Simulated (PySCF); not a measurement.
Gas-phase reaction: B(OH)3 + 2 BO = B3O3H3 + 2 O

Computed with PySCF and rigid-rotor harmonic-oscillator thermochemistry at 1 bar. † marks an energy on the PBE0/def2-TZVP geometry and frequencies. MP2 freezes the core. Open shells (unrestricted): BO (multiplicity 2), O (multiplicity 3, electronic degeneracy 9); the rest are closed-shell singlets. Spin-orbit splitting is ignored; it lowers the true energy and changes the entropy of O. MP2 isn't extrapolated to the basis-set limit; its ΔH°(298 K) is 318.8 kJ in def2-SVP and 358.3 kJ in def2-TZVPP. The harmonic model lacks anharmonicity and excited electronic states, which grow with temperature; levels with a mode under 35 cm⁻¹ are left out. Internal rotation in B(OH)3 is treated as a harmonic vibration of one conformer, which makes the entropy rough.

ΔH° and ΔS° at 298 K: HF/def2-TZVP† -72 kJ, -67 J/K; M06-2X/def2-TZVP† 292 kJ, -67 J/K; MP2/def2-SVP† 319 kJ, -67 J/K.

Question: With the heat capacities included, give log10 K (1 bar) at 600, 1000, 1200, 1600, 1800 K from HF/def2-TZVP†, M06-2X/def2-TZVP†, MP2/def2-SVP†.

Answer: 
```csv
T (K),HF/def2-TZVP†,M06-2X/def2-TZVP†,MP2/def2-SVP†
600,2.8,-28.9,-31.2
1000,0.4,-18.6,-20.0
1200,-0.1,-16.0,-17.2
1600,-0.8,-12.6,-13.5
1800,-0.9,-11.5,-12.3
```
